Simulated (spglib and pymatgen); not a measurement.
**Tb2Co7B3 in P6/mmm**

Space group P6/mmm (No. 191); a = 5.037 Å, b = 5.037 Å, c = 12.726 Å, α = 90.00°, β = 90.00°, γ = 120.00°

| atom | site | symmetry | x | y | z |
|---|---|---|---|---|---|
| Tb | 1a | 6/mmm | 0.0000 | 0.0000 | 0.0000 |
| Tb | 1b | 6/mmm | 0.0000 | 0.0000 | 0.5000 |
| Tb | 2e | 6mm | 0.0000 | 0.0000 | 0.2612 |
| Co | 2c | -6m2 | 0.3333 | 0.6667 | 0.0000 |
| Co | 6i | 2mm | 0.5000 | 0.5000 | 0.1550 |
| Co | 6i | 2mm | 0.5000 | 0.5000 | 0.3843 |
| B | 2d | -6m2 | 0.3333 | 0.6667 | 0.5000 |
| B | 4h | 3m. | 0.3333 | 0.6667 | 0.2682 |

Question: How many optical modes are there at Γ, of which symmetry, and which show in IR and Raman spectra?

Answer: Point group 6/mmm, 24 atoms in the primitive cell, 72 modes. Γ = 4A1g + 5B1g + 2B2g + 6E1g + 5E2g + 8A2u + 2B1u + 3B2u + 10E1u + 3E2u. Acoustic: A2u + E1u. IR active: 7A2u + 9E1u. Raman active: 4A1g + 6E1g + 5E2g. Silent: 5B1g + 2B2g + 2B1u + 3B2u + 3E2u. (Labels as in phonopy's character tables, standard setting.)

The structure is the DFT-relaxed one (GGA, GGA+U or r2SCAN) of Materials Project entry mp-1191177. Analysis: spglib and pymatgen, 0.01 Å.
